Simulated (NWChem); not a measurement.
System: C$_{2}$H$_{4}$BNO$_{2}$; SMILES O1C=NB(C1)O

```xyz
10

O     -0.0329     2.1360     0.0000
B     -0.0400     0.7858     0.0000
C      1.1831    -0.2473     0.0000
O      0.4894    -1.5069     0.0000
C     -0.8181    -1.2211     0.0000
N     -1.2450    -0.0172     0.0000
H      0.8478     2.5207     0.0000
H      1.8341    -0.2132     0.8891
H      1.8341    -0.2132    -0.8891
H     -1.4429    -2.1254     0.0000
```
Atoms are numbered in this order, from 1.

Results from NWChem. Coordinates come from a PBE0/def2-SVP optimisation. B3LYP is NWChem's, with the RPA form of VWN correlation.

For level CAM-B3LYP/def2-TZVP:

```yaml
highest occupied level (eV): -9.17
orbital gap (eV): 9.64
```

### Question
How do the values read with level B3LYP/def2-TZVP instead?

### Answer
The highest occupied level (eV) is -7.47 and the orbital gap (eV) comes out as 6.55.
